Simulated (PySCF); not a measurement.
Gas-phase reaction: InH₃ + O₂ ⇌ InH + 2 OH

Energies from PySCF, thermal terms from the rigid-rotor harmonic-oscillator model, ideal gas at 1 bar. † marks an energy on the PBE0/def2-TZVP geometry and frequencies; other levels use their own. MP2 freezes the core. Open shells (unrestricted): O₂ (multiplicity 3), OH (multiplicity 2, electronic degeneracy 4); the rest are closed-shell singlets. Spin-orbit splitting is ignored; it lowers the true energy and changes the entropy of OH. B3LYP is the form with VWN-RPA correlation. In: scalar-relativistic def2 core potential, no spin-orbit coupling. InH₃, InH: computed as isolated molecules; such fragments, hydroxides, amides, oligomers or adducts are transient or little studied in the gas. MP2 isn't extrapolated to the basis-set limit; its ΔH°(298 K) is 135.3 kJ in def2-SVP and 99.7 kJ in def2-TZVPP. The harmonic model lacks anharmonicity and excited electronic states, which grow with temperature; levels with a mode under 35 cm⁻¹ are left out.

ΔH° and ΔS° at 298 K: B3LYP/def2-TZVP† 83 kJ, 142 J/K; BLYP/def2-TZVP† 101 kJ, 142 J/K; HF/def2-TZVP† -53 kJ, 142 J/K; MP2/def2-TZVPP† 100 kJ, 142 J/K; PBE/def2-SVP 177 kJ, 142 J/K; PBE/def2-TZVP† 141 kJ, 142 J/K.

Task: With the heat capacities included, give log10 K (1 bar) at 600, 800, 1200, 1400, 1600 K from B3LYP/def2-TZVP†, BLYP/def2-TZVP†, HF/def2-TZVP†, MP2/def2-TZVPP†, PBE/def2-SVP, PBE/def2-TZVP†.

Result: 
| T (K) | B3LYP/def2-TZVP† | BLYP/def2-TZVP† | HF/def2-TZVP† | MP2/def2-TZVPP† | PBE/def2-SVP | PBE/def2-TZVP† |
|---|---|---|---|---|---|---|
| 600 | 0.3 | -1.3 | 12.1 | -1.2 | -7.9 | -4.8 |
| 800 | 2.1 | 0.9 | 11.0 | 1.0 | -4.1 | -1.7 |
| 1200 | 3.9 | 3.1 | 9.8 | 3.2 | -0.2 | 1.4 |
| 1400 | 4.4 | 3.7 | 9.4 | 3.7 | 0.8 | 2.2 |
| 1600 | 4.7 | 4.1 | 9.2 | 4.2 | 1.6 | 2.8 |
